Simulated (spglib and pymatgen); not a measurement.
# TiCuSi structure problem

Space group Pnma (No. 62); a = 6.173 Å, b = 3.727 Å, c = 7.092 Å, α = β = γ = 90.00°

```tsv
atom	site	symmetry	x	y	z
Ti	4c	.m.	0.0181	0.2500	0.8167
Si	4c	.m.	0.2688	0.2500	0.1159
Cu	4c	.m.	0.1552	0.2500	0.4316
```

Problem. Which reflections appear in the electron diffraction pattern down [211]?

Solution. one of each Friedel pair, out to 0.98 1/Å (kinematic intensities, thin crystal, no double diffraction; above 0.5 % of the strongest):

| hkl | g (1/Å) | d (Å) | I (%) |
|---|---|---|---|
| 0 1 -1 | 0.303 | 3.299 | 1.5 |
| 1 0 -2 | 0.325 | 3.075 | 3.1 |
| 1 -1 -1 | 0.344 | 2.910 | 0.9 |
| 1 1 -3 | 0.526 | 1.899 | 53 |
| 2 -1 -3 | 0.597 | 1.676 | 27 |
| 0 2 -2 | 0.606 | 1.650 | 0.5 |
| 2 0 -4 | 0.650 | 1.537 | 20 |
| 2 -2 -2 | 0.687 | 1.455 | 53 |
| 1 2 -4 | 0.795 | 1.258 | 17 |
| 2 1 -5 | 0.821 | 1.218 | 6.4 |
| 1 -3 1 | 0.833 | 1.200 | 4.4 |
| 2 -3 -1 | 0.879 | 1.138 | 64 |
| 3 -1 -5 | 0.897 | 1.114 | 24 |
| 0 3 -3 | 0.909 | 1.100 | 100 |
| 3 0 -6 | 0.976 | 1.025 | 0.9 |

The structure is the DFT-relaxed one (GGA, GGA+U or r2SCAN) of Materials Project entry mp-20255. By spglib and pymatgen, symprec 0.01 Å.
